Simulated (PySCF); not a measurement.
Gas-phase reaction: 2 InCl3 + 3 F2 → 2 InF3 + 6 Cl

Computed with PySCF (xtb for GFN2) and rigid-rotor harmonic-oscillator thermochemistry at 1 bar. † marks an energy on the PBE0/def2-TZVP geometry and frequencies; other levels use their own. Open shells (unrestricted): Cl (multiplicity 2); the rest are closed-shell singlets. GFN2 has no spin-polarisation term. Spin-orbit splitting is ignored; it lowers the true energy and changes the entropy of Cl. In: scalar-relativistic def2 core potential, no spin-orbit coupling.

PBE/def2-SVP gives ΔH°(298 K) = 193 kJ.

Task: What do GFN2-xTB, PBE0/def2-TZVP, PBE/def2-TZVP† give?

Result: GFN2-xTB: 313 kJ; PBE0/def2-TZVP: 51 kJ; PBE/def2-TZVP†: 126 kJ. For scale, ΔH°(298 K) is 193 kJ at this level, 50 kJ at ωB97M-V/def2-TZVP†, and runs from -517 to 332 kJ over the 18 levels computed († marks an energy on the PBE0/def2-TZVP geometry).
